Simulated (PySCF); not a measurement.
Gas-phase reaction: N2H2 + 2 SiH4 → 2 H3SiNH2

Method: PySCF energies plus ideal-gas RRHO corrections (1 bar). † marks an energy on the PBE0/def2-TZVP geometry and frequencies; other levels use their own. MP2 freezes the core. 6-31G* has spherical d functions here. All species are closed-shell singlets. H3SiNH2: computed as isolated molecules; such fragments, hydroxides, amides, oligomers or adducts are transient or little studied in the gas. MP2 isn't extrapolated to the basis-set limit.

PBE0/def2-TZVP gives ΔH°(298 K) = -352 kJ.

### Question
What do HF/6-31G*, PBE/def2-TZVP†, MP2/def2-TZVPP† give?

### Answer
HF/6-31G*: -302 kJ; PBE/def2-TZVP†: -329 kJ; MP2/def2-TZVPP†: -374 kJ. For scale, ΔH°(298 K) is -352 kJ at this level, -353 kJ at ωB97M-V/def2-TZVP†, and runs from -386 to -288 kJ over the 20 levels computed († marks an energy on the PBE0/def2-TZVP geometry).
